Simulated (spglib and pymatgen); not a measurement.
Simulated powder pattern, Co Kα, λ = 1.79026 Å (kinematic, ideal powder, no thermal factors, no anomalous dispersion; the 14 strongest lines at most, above 1 %, up to 2θ = 90°):

```tsv
2θ (°)	I/Imax (%)
10.78	77
21.65	16
30.64	14
32.57	23
37.83	98
43.89	100
44.12	49
45.33	11
45.44	12
63.81	30
63.99	59
76.63	27
76.96	13
80.83	29
```

### Question
Which structure gives this pattern?
(A) CdH2O2, P1 (No. 1), a = 3.5056 Å, b = 5.7662 Å, c = 6.1271 Å, α = 116.59°, β = 106.33°, γ = 90.61°
(B) CaTiO3, Imma (No. 74), a = 5.4287 Å, b = 7.6140 Å, c = 5.4449 Å, α = β = γ = 90.00°
(C) Cd3Se3O10, P2₁ (No. 4), a = 8.3421 Å, b = 5.3839 Å, c = 10.8358 Å, α = γ = 90.00°, β = 108.73°
(D) Ca3CdO4, P4/mmm (No. 123), a = b = 3.3876 Å, c = 9.5335 Å, α = β = γ = 90.00°

### Answer
D, Ca3CdO4, P4/mmm (No. 123), a = b = 3.3876 Å, c = 9.5335 Å, α = β = γ = 90.00°

Other candidates: Cd3Se3O10, DFT-relaxed, Materials Project mp-542117; CaTiO3, DFT-relaxed, Materials Project mp-556003; CdH2O2, DFT-relaxed, Materials Project mp-625094.

Coordinates from mp-1227631 of the Materials Project (computed, not measured). Analysis: spglib and pymatgen, 0.01 Å.
